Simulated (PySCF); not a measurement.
Gas-phase reaction: 2 HPO2 → PO2 + PH2 + O2

Computed with PySCF and rigid-rotor harmonic-oscillator thermochemistry at 1 bar. † marks an energy on the PBE0/def2-TZVP geometry and frequencies; other levels use their own. 6-31G* has spherical d functions here. Open shells (unrestricted): PO2 (multiplicity 2), PH2 (multiplicity 2), O2 (multiplicity 3); the rest are closed-shell singlets. B3LYP is the form with VWN-RPA correlation. HPO2, PH2: computed as isolated molecules; such fragments, hydroxides, amides, oligomers or adducts are transient or little studied in the gas.

```tsv
level	ΔH°(298 K), kJ
B3LYP/6-31G*	…
B3LYP/def2-TZVP†	699
M06-2X/def2-TZVP†	760
PBE/def2-SVP	632
PBE/def2-TZVP†	…
r2SCAN/def2-TZVP†	…
```

Task: What belongs in the gaps?

Result: 
- B3LYP/6-31G*, ΔH°(298 K), kJ: 635
- PBE/def2-TZVP†, ΔH°(298 K), kJ: 681
- r2SCAN/def2-TZVP†, ΔH°(298 K), kJ: 673
